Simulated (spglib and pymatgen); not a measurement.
Space group I4/mmm (No. 139); a = b = 3.906 Å, c = 10.869 Å, α = β = γ = 90.00°

```json
[
 {"atom": "Sr", "site": "2a", "symmetry": "4/mmm", "x": "0.0000", "y": "0.0000", "z": "0.0000"},
 {"atom": "Co", "site": "4d", "symmetry": "-4m2", "x": "0.0000", "y": "0.5000", "z": "0.2500"},
 {"atom": "Si", "site": "4e", "symmetry": "4mm", "x": "0.0000", "y": "0.0000", "z": "0.3511"}
]
```

**Question.** Describe the stacking of atomic layers parallel to (110) and the surface mesh of an ideal cut.

**Answer.** Surface mesh 5.524 Å × 6.096 Å, angle 116.9°, area 30.02 Å². The stacking repeats (up to a lateral shift) every 2.762 Å. Layers (atoms within 0.1 Å grouped), per mesh:

```
layer  height (Å)   atoms  gap to next (Å)
-----  ----------  ------  ---------------
1            0.00     Co2             1.38
2            1.38  Si2 Sr             1.38
```

Structure: Materials Project mp-1069057, relaxed with DFT. Worked out with spglib and pymatgen to 0.01 Å.
